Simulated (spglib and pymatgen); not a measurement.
Space group P4/nmm, origin choice 1 (No. 129); a = b = 4.2203 Å, c = 9.2991 Å, α = β = γ = 90.00°

| atom | site | symmetry | x | y | z |
|---|---|---|---|---|---|
| Ce | 2c | 4mm | 0.5000 | 0.0000 | 0.2541 |
| Ni | 2c | 4mm | 0.0000 | 0.5000 | 0.1157 |
| Ni | 2b | -4m2 | 0.5000 | 0.5000 | 0.5000 |
| As | 2c | 4mm | 0.0000 | 0.5000 | 0.3708 |
| As | 2a | -4m2 | 0.0000 | 0.0000 | 0.0000 |

### Question
List all atoms of the conventional cell.

### Answer
10 atoms, in fractional coordinates:

```json
[
 {"atom": "Ce", "x": "0.0000", "y": "0.5000", "z": "0.7459"},
 {"atom": "Ce", "x": "0.5000", "y": "0.0000", "z": "0.2541"},
 {"atom": "Ni", "x": "0.0000", "y": "0.5000", "z": "0.1157"},
 {"atom": "Ni", "x": "0.5000", "y": "0.0000", "z": "0.8843"},
 {"atom": "Ni", "x": "0.0000", "y": "0.0000", "z": "0.5000"},
 {"atom": "Ni", "x": "0.5000", "y": "0.5000", "z": "0.5000"},
 {"atom": "As", "x": "0.0000", "y": "0.5000", "z": "0.3708"},
 {"atom": "As", "x": "0.5000", "y": "0.0000", "z": "0.6292"},
 {"atom": "As", "x": "0.0000", "y": "0.0000", "z": "0.0000"},
 {"atom": "As", "x": "0.5000", "y": "0.5000", "z": "0.0000"}
]
```

Coordinates from mp-610645 of the Materials Project (computed, not measured). Worked out with spglib and pymatgen to 0.01 Å.
